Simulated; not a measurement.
Subject: the energy change on adding O to slab B from O2 (gas). Reaction: cell B + 1/2 O2 (gas) → cell A. Negative: the products are lower in energy.

Cell A: a slab of TiN (rock salt, Fm-3m) cut along (100), 11 atoms, square cell of 3.00 Å (9.0 Å²), symmetry P4mm, 10.6 Å thick under 16 Å of vacuum, in-plane vectors held at the crystal's; planes from bottom to top: TiN × 4 | O | Ti | O, its two faces unlike (dipole correction applied); added, foreign or displaced atoms, above the top plane and within the planes: O bound to 5 Ti at 2.16–2.18 Å; O bound to 1 Ti at 1.60 Å; partly filled levels (a metallic host or states in the gap) with PBE; against B it holds O more, on a cell with two atoms a plane; spin state with PBE: run without spin, k-point mesh 10×10×1.
```xyz
11
Lattice="3.0031 0.0000 0.0000 0.0000 3.0031 0.0000 0.0000 0.0000 26.2169" Properties=species:S:1:pos:R:3 pbc="T T T"
Ti     0.0000     0.0000     8.0432
N      1.5016     1.5016     7.8712
Ti     1.5016     1.5016    10.0802
N      0.0000     0.0000    10.0227
Ti     0.0000     0.0000    12.1514
N      1.5016     1.5016    12.1882
Ti     1.5016     1.5016    14.2501
N      0.0000     0.0000    14.2955
Ti     0.0000     0.0000    16.8905
O      1.5016     1.5016    16.4086
O      0.0000     0.0000    18.4856
```

Cell B: a slab of TiN (rock salt, Fm-3m) cut along (100), 10 atoms, square cell of 3.00 Å (9.0 Å²), symmetry P4mm, 8.8 Å thick under 16 Å of vacuum, in-plane vectors held at the crystal's; planes from bottom to top: TiN × 4 | TiO, its two faces unlike (dipole correction applied); added, foreign or displaced atoms, above the top plane: O bound to 5 Ti at 2.15–2.35 Å; partly filled levels (a metallic host or states in the gap) with PBE; spin state with PBE: run without spin, k-point mesh 10×10×1.
```
CELL_PARAMETERS angstrom
      3.00310     0.00000     0.00000
      0.00000     3.00310     0.00000
      0.00000     0.00000    24.49406
ATOMIC_POSITIONS crystal
  Ti 0.00000 0.00000 0.33124
  N  0.50000 0.50000 0.32383
  Ti 0.50000 0.50000 0.41272
  N  0.00000 0.00000 0.41324
  Ti 0.00000 0.00000 0.49987
  N  0.50000 0.50000 0.50000
  Ti 0.50000 0.50000 0.58553
  N  0.00000 0.00000 0.58550
  Ti 0.00000 0.00000 0.66656
  O  0.50000 0.50000 0.68151
```

Reference: an isolated O2 molecule (triplet) in a box of 11 × 11 × 13 Å.

Computed with an electronic-structure code (plane waves, PAW), the program's default PAW set, cutoff 420 eV, 500 eV for r2SCAN. The structures are at rest with PBE, within the held lattices; other levels are single points on them. Neutral cells; Fermi-Dirac smearing of at most 0.05 eV in the solids, energies taken to zero width. The lattices are those relaxed with PBE, so at other levels the solids can be strained, which adds to the spread. A dispersion term (D3(BJ), or D4 for r2SCAN) was computed beside these levels and is taken off wherever the name lacks it. No zero-point or thermal terms. The structures are the rest points that the relaxations reached, not proven lowest. No correction for cell size. Cell A has symmetry P4mm and got no random move, so less symmetric positions, which may lie lower, weren't tried. Cell B has symmetry P4mm and got no random move, so less symmetric positions, which may lie lower, weren't tried.

Q: What is the computed value (r2SCAN)?

A: -3.24 eV, for cell B + 1/2 O2 (gas) → cell A.

Q: How does the value move with the functional?

A: 
```tsv
Method	value (eV)	less r2SCAN
PBE	-2.89	0.35
```

The levels span 0.35 eV, from r2SCAN (-3.24) to PBE (-2.89).

The program is a quantum-chemistry and plane-wave code.
